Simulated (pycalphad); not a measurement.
## Effect of Al content in Mn-Al

Computed with pycalphad from the COST 507 light-alloy database (1999), at 1 atm. The data set is of 1999 and partly superseded. Amounts are mole fractions of atoms. Kinetics are ignored, which matters at the lower temperatures.

Task: One of these alloys has its liquidus at 1567 K, its solidus at 1562 K, and holds CBCC_A12 1.00 at 570 K. Which?
(A) Mn-22.4Al (at.%)
(B) Mn-8.4Al (at.%)
(C) Mn-11.2Al (at.%)
(D) Mn-2.8Al (at.%)

Result: B, Mn-8.4Al (at.%). The others: Mn-2.8Al (at.%), liquidus 1540, solidus 1534; Mn-11.2Al (at.%), liquidus 1575, solidus 1572; Mn-22.4Al (at.%), liquidus 1580, solidus 1578

CBCC_A12 is α-Mn.
